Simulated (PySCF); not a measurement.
A self-consistent single point of Si (R-3m, 2 atoms in the cell) with PySCF.

Computed with PBESOL, Gaussian basis gth-dzvp, GTH pseudopotentials gth-pbe, FFT density fitting with multigrid run with PySCF 2.14.0.

```yaml
crystal:
  lattice:
    - [0.00000, 2.70735, 2.70735]
    - [2.70735, 0.00000, 2.70735]
    - [2.70735, 2.70735, 0.00000]
  atoms:
    - { symbol: Si, position: [0.00533, 0.00533, 0.00533] }
    - { symbol: Si, position: [0.25000, 0.25000, 0.25000] }
```

Reference input (self-consistent single point, DFT PBESOL, Gaussian basis gth-dzvp, GTH pseudopotentials gth-pbe, FFT density fitting with multigrid): cell.basis = gth-dzvp; cell.pseudo = gth-pbe; cell.ke_cutoff = 50 Ha; make_kpts mesh = 4 4 4; mf.xc = pbesol; smearing.sigma = 0.000367493 Ha; smearing.method = fermi; cell.precision = 1e-07; solver class = KRKS; density fitting = multigrid_numint; mf.conv_tol = 1e-09 Ha; mf.max_cycle = 100. This run's input differs from it in these lines:

```diff
@@ -20,3 +20,3 @@
 
-kpts = cell.make_kpts([4, 4, 4])
+kpts = cell.make_kpts([5, 5, 5], scaled_center=[0.1, 0.1, 0.1])
 kmf = dft.KRKS(cell, kpts).multigrid_numint()
```

Output, abridged:

```
init E= -8.02669104729373
    sigma = 0.000367493  Optimized mu = 0.242270074214  entropy = -0
nelec by numeric integration = 7.9999999999999964
    Total E(T) = -7.84495796150925  Free energy = -7.84495796150925  E0 = -7.84495796150925
cycle= 1 E= -7.84495796150925  delta_E= 0.182  |g|= 0.379  |ddm|= 96.5
    sigma = 0.000367493  Optimized mu = 0.245866315341  entropy = -0
nelec by numeric integration = 8.00000000000001
    Total E(T) = -7.84573641525556  Free energy = -7.84573641525556  E0 = -7.84573641525556
cycle= 2 E= -7.84573641525556  delta_E= -0.000778  |g|= 0.233  |ddm|= 13.8
   [... lines left out ...]
cycle= 5 E= -7.84621882791902  delta_E= -3.53e-06  |g|= 0.000377  |ddm|= 2.28
    sigma = 0.000367493  Optimized mu = 0.248374809257  entropy = -0
nelec by numeric integration = 8.000000000000028
    Total E(T) = -7.84621882883606  Free energy = -7.84621882883606  E0 = -7.84621882883606
cycle= 6 E= -7.84621882883606  delta_E= -9.17e-10  |g|= 1.19e-05  |ddm|= 0.00632
    sigma = 0.000367493  Optimized mu = 0.248374824139  entropy = -0
nelec by numeric integration = 8.000000000000028
    Total E(T) = -7.84621882883669  Free energy = -7.84621882883669  E0 = -7.84621882883669
Extra cycle  E= -7.84621882883669  delta_E= -6.25e-13  |g|= 3.15e-06  |ddm|= 0.000727
converged SCF energy = -7.84621882883669
electrons per cell = 8.000000
highest filled level = 0.233190 Ha, lowest empty level = 0.265509 Ha
```

The run converged in 6 iterations. Against the reference run the free energy drops by 102 meV/atom and the gap on the mesh goes from 0.369 to 0.879 eV.

The starting cell has typed, rounded lattice constants, without a prior relaxation at this level. Its lattice was rescaled by up to half a per cent. One atom was moved a little off its site on purpose. Values carry the incompleteness of an atom-centred basis.

Cost on one core of a shared machine: roughly 60 s.
